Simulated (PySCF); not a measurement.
Gas-phase reaction: Al(CH₃)F₂ + CH₃CF₃ + 2 CH₂ = Al + 5 CH₂F

Energies from PySCF, thermal terms from the rigid-rotor harmonic-oscillator model, ideal gas at 1 bar. † marks an energy on the PBE0/def2-TZVP geometry and frequencies; other levels use their own. 6-31G* has spherical d functions here. Open shells (unrestricted): CH₂ (multiplicity 3), Al (multiplicity 2, electronic degeneracy 6), CH₂F (multiplicity 2); the rest are closed-shell singlets. Spin-orbit splitting is ignored; it lowers the true energy and changes the entropy of Al. B3LYP is the form with VWN-RPA correlation. Methyl groups turn as free rotors in Al(CH₃)F₂. Al(CH₃)F₂, CH₂F: computed as isolated molecules; such fragments, hydroxides, amides, oligomers or adducts are transient or little studied in the gas. The harmonic model lacks anharmonicity and excited electronic states, which grow with temperature; levels with a mode under 35 cm⁻¹ are left out. Internal rotation in CH₃CF₃ is treated as a harmonic vibration of one conformer, which makes the entropy rough.

ΔH° and ΔS° at 298 K: B3LYP/6-31G* 923 kJ, 356 J/K; BLYP/def2-TZVP† 856 kJ, 358 J/K; HF/6-31G* 938 kJ, 354 J/K.

Question: With the heat capacities included, give log10 K (1 bar) at 500, 600, 1200, 1400, 1800 K from B3LYP/6-31G*, BLYP/def2-TZVP†, HF/6-31G*.

Answer: 
```
T (K)  B3LYP/6-31G*  BLYP/def2-TZVP†  HF/6-31G*
-----  ------------  ---------------  ---------
500           -77.9            -70.7      -79.5
600           -61.8            -55.8      -63.3
1200          -22.0            -18.9      -22.8
1400          -16.3            -13.7      -17.1
1800           -8.9             -6.7       -9.5
```
